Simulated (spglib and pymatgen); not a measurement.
Data:

```
CELL_PARAMETERS angstrom
     -2.27958     3.09394     8.92226
      2.27958    -3.09394     8.92226
      2.27958     3.09394    -8.92226
ATOMIC_POSITIONS crystal
  Cs 0.35893 0.85893 0.50000
  Cs 0.64107 0.14107 0.50000
  B  0.93248 0.43248 0.50000
  B  0.06752 0.56752 0.50000
  S  0.83534 0.33534 0.50000
  S  0.16466 0.66466 0.50000
  S  0.77009 0.50000 0.27009
  S  0.22991 0.50000 0.72991
```

### Question
Determine the space group and list the independent atoms.

### Answer
Orthorhombic, point group mmm, Pearson symbol oI16; the primitive cell holds 8 atoms. Sites, in one of the equivalent choices of origin:

Space group Immm (No. 71); a = 4.559 Å, b = 6.188 Å, c = 17.845 Å, α = β = γ = 90.00°

| atom | site | symmetry | x | y | z |
|---|---|---|---|---|---|
| Cs | 4j | mm2 | 0.0000 | 0.5000 | 0.1411 |
| B | 4j | mm2 | 0.5000 | 0.0000 | 0.0675 |
| S | 4j | mm2 | 0.5000 | 0.0000 | 0.1647 |
| S | 4h | m2m | 0.5000 | 0.2299 | 0.0000 |

Coordinates from mp-1228848 of the Materials Project (computed, not measured). Analysis: spglib and pymatgen, 0.01 Å.
